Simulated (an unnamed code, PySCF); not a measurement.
Bond stretch in NaH, singlet.

- RKS-PBE = restricted PBE/cc-pVTZ (unnamed code)
- UKS-PBE = unnamed code with unrestricted PBE/cc-pVTZ
- UKS-TPSSh = unrestricted TPSSh/cc-pVTZ in PySCF
- FCI = full CI/cc-pVTZ, frozen core in the unnamed code

Energies relative to the lowest point of each curve near equilibrium, in eV; the last columns give the error against full CI:

```csv
R / Å,RKS-PBE,UKS-PBE,UKS-TPSSh,FCI,RKS-PBE − FCI,UKS-PBE − FCI,UKS-TPSSh − FCI
1.41,0.983,0.983,1.017,1.123,-0.140,-0.140,-0.106
1.51,0.546,0.546,0.565,0.638,-0.092,-0.092,-0.073
1.64,0.206,0.206,0.213,0.254,-0.048,-0.048,-0.041
1.68,0.140,0.140,0.145,0.179,-0.038,-0.038,-0.034
1.76,0.051,0.051,0.053,0.073,-0.022,-0.022,-0.020
1.84,0.008,0.008,0.009,0.017,-0.009,-0.009,-0.009
1.89,0.000,0.000,0.000,0.003,-0.003,-0.003,-0.003
1.92,0.001,0.001,0.001,0.000,0.001,0.001,0.001
2.00,0.021,0.021,0.022,0.012,0.008,0.008,0.009
2.06,0.049,0.049,0.052,0.037,0.013,0.013,0.015
2.23,0.177,0.177,0.186,0.157,0.020,0.020,0.029
2.36,0.304,0.304,0.319,0.281,0.023,0.023,0.038
2.57,0.532,0.532,0.562,0.511,0.021,0.021,0.051
2.86,0.854,0.854,0.908,0.839,0.015,0.015,0.069
3.09,1.094,1.081,1.147,1.081,0.013,0.000,0.066
3.47,1.442,1.360,1.409,1.414,0.028,-0.054,-0.005
3.78,1.676,1.518,1.549,1.608,0.068,-0.090,-0.059
4.17,1.913,1.653,1.672,1.758,0.155,-0.105,-0.086
4.70,2.149,1.763,1.778,1.850,0.299,-0.087,-0.072
5.20,2.305,1.818,1.839,1.881,0.423,-0.064,-0.043
5.64,2.401,1.822,1.871,1.892,0.510,-0.070,-0.020
6.61,2.530,1.824,1.910,1.898,0.632,-0.074,0.012
7.59,2.593,1.824,2.031,1.898,0.695,-0.074,0.132
```

RKS-PBE is furthest from FCI at 7.59 (0.695 eV, above); its mean absolute error over the points is 0.142 eV.

UKS-PBE is furthest from FCI at 1.41 (-0.140 eV, below); its mean absolute error over the points is 0.047 eV.

UKS-TPSSh is furthest from FCI at 7.59 (0.132 eV, above); its mean absolute error over the points is 0.043 eV.

The restricted form behind RKS-PBE keeps the bonding electrons paired and can't separate into open-shell fragments. The unrestricted determinant behind UKS-PBE, UKS-TPSSh is spin-contaminated at 3.09 to 7.59 Å (<S²> up to 1.0, against 0.00 for a pure singlet).
